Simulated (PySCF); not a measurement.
Gas-phase reaction: 3 SiH₂Br₂ → 3 HBr + 2 SiH + SiHBr₃

Method: PySCF energies plus ideal-gas RRHO corrections (1 bar). The comparison is the NASA 1993 polynomial table, which mixes measured and estimated data. † marks an energy on the PBE0/def2-TZVP geometry and frequencies. Open shells (unrestricted): SiH (multiplicity 2); the rest are closed-shell singlets. Spin-orbit splitting is ignored; it lowers the true energy and changes the entropy of SiH. B3LYP is the form with VWN-RPA correlation. Br: all electrons, no relativistic terms. The table's entry may be an old estimate for SiH₂Br₂, SiH, SiHBr₃ (not checked at source).

B3LYP/def2-TZVP† gives ΔH°(298 K) = 863.6 kJ.

Q: What does PBE/def2-TZVP† give, and where does the table lie?

A: PBE/def2-TZVP†: 888.3 kJ. Table: 912.2 kJ.
